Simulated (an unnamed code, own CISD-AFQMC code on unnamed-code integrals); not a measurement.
H2OSi, SMILES `O=[SiH2]` (excited triplet) (charge 0, multiplicity 3). This triplet is an excited state, 2.77 eV above the relaxed singlet at the level composite: frozen-core CCSD(T) with HF/cc-pV5Z and the correlation energy extrapolated as X^-3 from cc-pVQZ and cc-pV5Z, plus CCSDT(Q) minus CCSD(T) in cc-pVTZ // B3LYP-D3(BJ)/def2-TZVP (unnamed code).

Cartesian coordinates (Å):
SMILES: O=[SiH2]
```xyz
4

O      1.3801    -0.5172    -0.1263
Si    -0.0789     0.0237     0.4505
H     -1.0824    -0.9019    -0.1774
H     -0.2188     1.3954    -0.1467
```
Charge 0, spin multiplicity 3.

Frozen-core energies in cc-pVDZ from the unnamed code at a geometry from B3LYP-D3(BJ)/def2-TZVP; the HF reference has <S^2> = 2.01 and the T1 diagnostic is 0.027.

```json
[
 {"level": "HF", "energy (Ha)": "-364.89252", "difference from CCSDTQ (mHa)": "263.05"},
 {"level": "MP2", "energy (Ha)": "-365.11534", "difference from CCSDTQ (mHa)": "40.23"},
 {"level": "CCSD", "energy (Ha)": "-365.14820", "difference from CCSDTQ (mHa)": "7.37"},
 {"level": "CCSD(T)", "energy (Ha)": "-365.15381", "difference from CCSDTQ (mHa)": "1.76"},
 {"level": "CCSDT", "energy (Ha)": "-365.15506", "difference from CCSDTQ (mHa)": "0.51"},
 {"level": "CCSDT(Q)", "energy (Ha)": "-365.15559", "difference from CCSDTQ (mHa)": "-0.02"},
 {"level": "phaseless AFQMC, CISD trial (own CISD-AFQMC code on the unnamed code integrals; ±0.31 mHa)", "energy (Ha)": "-365.15558", "difference from CCSDTQ (mHa)": "-0.01"},
 {"level": "CCSDTQ", "energy (Ha)": "-365.15557", "difference from CCSDTQ (mHa)": "0.00"}
]
```
